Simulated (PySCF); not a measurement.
Gas-phase reaction: 4 Ga(CH3)3.NH3 ⇌ 4 Ga(CH3)2NH2 + C4H8 (cis-2-butene) + 4 H2

Energies from PySCF, thermal terms from the rigid-rotor harmonic-oscillator model, ideal gas at 1 bar. † marks an energy on the PBE0/def2-TZVP geometry and frequencies; other levels use their own. 6-31G* has spherical d functions here. All species are closed-shell singlets. Ga: all electrons, no relativistic terms. Adducts (Ga(CH3)3.NH3) have no counterpoise correction, and HF, PBE, BLYP, B3LYP and PBE0 lack dispersion. Ga(CH3)2NH2: computed as isolated molecules; such fragments, hydroxides, amides, oligomers or adducts are transient or little studied in the gas.

BLYP/def2-TZVP† gives ΔH°(298 K) = 160 kJ.

Problem. What do PBE/def2-TZVP†, LDA/def2-TZVP†, HF/6-31G* give?

Solution. PBE/def2-TZVP†: 252 kJ; LDA/def2-TZVP†: 370 kJ; HF/6-31G*: 286 kJ. For scale, ΔH°(298 K) is 160 kJ at this level, 305 kJ at ωB97M-V/def2-TZVP†, and runs from 160 to 370 kJ over the 17 levels computed.
